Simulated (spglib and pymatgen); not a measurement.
# WO2F structure problem

```yaml
crystal:
  lattice:
    - [4.97899, -2.75238, 0.00000]
    - [4.97899, 2.75238, 0.00000]
    - [-3.03487, 0.00000, 4.59489]
  atoms:
    - { symbol: W, position: [0.50000, 0.00000, 0.00000] }
    - { symbol: W, position: [0.00000, 0.50000, 0.50000] }
    - { symbol: O, position: [0.74317, 0.77091, 0.76247] }
    - { symbol: O, position: [0.25683, 0.22909, 0.23753] }
    - { symbol: O, position: [0.22909, 0.25683, 0.73753] }
    - { symbol: O, position: [0.77091, 0.74317, 0.26247] }
    - { symbol: F, position: [0.73115, 0.26885, 0.25000] }
    - { symbol: F, position: [0.26885, 0.73115, 0.75000] }
```

Q: Give it as an XYZ file.

A: 
```xyz
8
Lattice="4.9790 -2.7524 0.0000 4.9790 2.7524 0.0000 -3.0349 0.0000 4.5949" Properties=species:S:1:pos:R:3 pbc="T T T"
W      2.4895    -1.3762     0.0000
W      0.9721     1.3762     2.2974
O      5.2246     0.0764     3.5035
O      1.6985    -0.0764     1.0914
O      0.1811     0.0764     3.3889
O      6.7420    -0.0764     1.2060
F      4.2203    -1.2724     1.1487
F      2.7028     1.2724     3.4462
```

Coordinates from mp-765195 of the Materials Project (computed, not measured). Worked out with spglib and pymatgen to 0.01 Å.
